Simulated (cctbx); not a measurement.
# Occupancies in InMoS4

Cell a = 7.8500 Å, b = 8.3850 Å, c = 3.4880 Å, α = 90.00°, β = 90.00°, γ = 90.00°; space group Cmmm (no. 65); nominal formula InMoS4.

Simulated single-crystal data (cctbx): Cu Kα, λ = 1.54184 Å, to d = 0.83 Å, 95 % of the full sphere, strongest reflection 5000 counts, noise from counting, a 1.5 % proportional error and a noise floor of 2 counts (s.d.); no absorption.

With every site full:

```text
Rint 0.027, 141 unique reflections to 0.83 A
cycle     R1     wR2    GooF  max shift (A)
   1  0.0448  0.0979   4.603   0.00114
   2  0.0111  0.0242   1.138   0.00000
final R1 0.0111 wR2 0.0242 GooF 1.138  parameters 14  data/parameter 10.1
atom        x        y        z      Ueq    occ   su(xyz)  su(Uiso or U11)
In1    0.50000  0.00000  0.00000   0.0157  1.000  0.00000  0.0003
Mo1    0.00000  0.00000  0.50000   0.0214  1.000  0.00000  0.0003
S1     0.50000  0.27928  0.00000   0.0236  1.000  0.00017  0.0007
S2     0.69335  0.00000  0.50000   0.0213  1.000  0.00017  0.0007
difference map: max 0.32 min -0.49 rms 0.10
Q1    0.1023  0.2127  0.2421   16    0.33  1.17 A from S1
Q2    0.1345  0.3243  0.0000    8    0.32  1.37 A from S1
Q3    0.0000  0.5000  0.5000    2    0.31  1.52 A from S2
Q4    0.0000  0.1030  0.1688    8    0.25  1.15 A from S1
Q5    0.0964  0.1090  0.0000    8    0.23  1.20 A from S1
Q6    0.0586  0.5000  0.0000    4    0.21  0.46 A from In1
```

With the occupancies of the suspect sites free, each still typed as its main element:

```text
Rint 0.027, 141 unique reflections to 0.83 A
cycle     R1     wR2    GooF  max shift (A)
   1  0.0670  0.1363   6.431   0.00014
   3  0.0089  0.0192   0.904   0.00001
final R1 0.0089 wR2 0.0191 GooF 0.904  parameters 15  data/parameter 9.4
atom        x        y        z      Ueq    occ   su(xyz)  su(Uiso or U11)
In1    0.50000  0.00000  0.00000   0.0159  1.000  0.00000  0.0002
Mo1    0.00000  0.00000  0.50000   0.0215  1.000  0.00000  0.0003
S1     0.50000  0.27926  0.00000   0.0207  0.948  0.00014  0.0006
S2     0.69333  0.00000  0.50000   0.0214  1.000  0.00014  0.0005
su of occupancy S1: 0.006
difference map: max 0.28 min -0.28 rms 0.08
Q1    0.1368  0.3280  0.0000    8    0.30  1.40 A from S1
Q2    0.1058  0.2122  0.2489   16    0.29  1.20 A from S1
Q3    0.0000  0.5000  0.5000    2    0.28  1.52 A from S2
Q4    0.0000  0.1041  0.1559    8    0.23  1.12 A from S1
Q5    0.0999  0.1059  0.0000    8    0.22  1.24 A from S1
Q6    0.0000  0.3163  0.1437    8    0.17  0.95 A from S1
```

**Question.** What is the disorder?

X-rays count electrons. S1 refines to 0.948(0.006), or 15.2 electrons; the site truly holds 0.94 S, 15.0 electrons, which is 0.940 of S. A value under 1 can't tell vacancies from a lighter guest, and one over 1 needs a heavier guest; chemistry or a second radiation must settle which. Occupancy correlates with U and the scale, so the match is approximate.

Freeing them takes R1 from 0.0111 to 0.0089 and GooF from 1.14 to 0.90.

This is a model crystal, built by substitution and not relaxed, with assumed displacement parameters.

What the underlying runs cost (cctbx, InMoS4), all on 1 thread of Arm Neoverse N1, shared host:

| run | wall time |
| --- | --- |
| refinement (altered settings) | 0.51 s |
| refinement | 0.56 s |

[Middle refinement cycles are left out of these outputs.]

[Logs are printed without paths, hosts, clocks, repeated set-up lines and the standing remarks that a program may print on its own settings, such as how far it seeks lower states.]
